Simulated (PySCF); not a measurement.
Gas-phase reaction: WO3 + WOCl4 = 2 WO2Cl2

Computed with PySCF and rigid-rotor harmonic-oscillator thermochemistry at 1 bar. † marks an energy on the PBE0/def2-TZVP geometry and frequencies. MP2 and CCSD(T) freeze the core. All species are closed-shell singlets. W: scalar-relativistic def2 core potential, no spin-orbit coupling. MP2 isn't extrapolated to the basis-set limit. CCSD(T) isn't extrapolated to the basis-set limit. Warning, large T1 diagnostic: WO2Cl2, WO3, WOCl4 (CCSD(T)/def2-SVP†).

| level | ΔH°(298 K), kJ |
|---|---|
| CCSD(T)/def2-SVP† | ___ |
| M06-2X/def2-TZVP† | ___ |
| MP2/def2-SVP† | -367 |
| PBE0/def2-QZVP† | -347 |
| r2SCAN/def2-TZVP† | -341 |

Task: Complete the blanks.

Result: 
- CCSD(T)/def2-SVP†, ΔH°(298 K), kJ: -361
- M06-2X/def2-TZVP†, ΔH°(298 K), kJ: -367
